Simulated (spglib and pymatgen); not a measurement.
## Zr4Ir2N: one structure

Space group Fd-3m, origin choice 1 (No. 227); a = b = c = 12.427 Å, α = β = γ = 90.00°

| atom | site | symmetry | x | y | z |
|---|---|---|---|---|---|
| Zr | 16c | .-3m | 0.1250 | 0.1250 | 0.1250 |
| Zr | 48f | 2.mm | 0.0000 | 0.0000 | 0.3164 |
| Ir | 32e | .3m | 0.3409 | 0.3409 | 0.3409 |
| N | 16d | .-3m | 0.6250 | 0.6250 | 0.6250 |

### Question
List the strongest reflections for Cu Kα radiation (λ = 1.54184 Å).

### Answer
Simulated powder pattern, Cu Kα, λ = 1.54184 Å (kinematic, ideal powder, no thermal factors, no anomalous dispersion; the 30 strongest lines at most, above 1 %, up to 2θ = 90°):

| 2θ (°) | d (Å) | I/Imax (%) | hkl |
|---|---|---|---|
| 12.34 | 7.175 | 14 | (111) |
| 20.21 | 4.394 | 1.5 | (220) |
| 24.82 | 3.587 | 17 | (222) |
| 28.73 | 3.107 | 9.1 | (400) |
| 35.38 | 2.537 | 20 | (422) |
| 37.61 | 2.392 | 100 | (511)+(333) |
| 41.09 | 2.197 | 25 | (440) |
| 43.06 | 2.101 | 6.2 | (531) |
| 43.70 | 2.071 | 14 | (442) |
| 50.91 | 1.794 | 4.4 | (444) |
| 52.59 | 1.740 | 9.4 | (711)+(551) |
| 55.32 | 1.661 | 3.9 | (642) |
| 56.91 | 1.618 | 8.5 | (731)+(553) |
| 63.52 | 1.465 | 27 | (660)+(822) |
| 64.99 | 1.435 | 7.8 | (555)+(751) |
| 68.83 | 1.364 | 4.7 | (911)+(753) |
| 69.30 | 1.356 | 13 | (842) |
| 72.57 | 1.303 | 2.2 | (931) |
| 76.23 | 1.249 | 19 | (933)+(755) |
| 78.49 | 1.219 | 3.4 | (10 2 0)+(862) |
| 79.84 | 1.201 | 4.7 | (951)+(773) |
| 80.28 | 1.196 | 4.9 | (10 2 2)+(666) |
| 85.62 | 1.134 | 1.4 | (10 4 2) |
| 86.94 | 1.121 | 2.8 | (775)+(11 1 1) |

Coordinates from mp-1193886 of the Materials Project (computed, not measured). (spglib and pymatgen; tolerance 0.01 Å.)
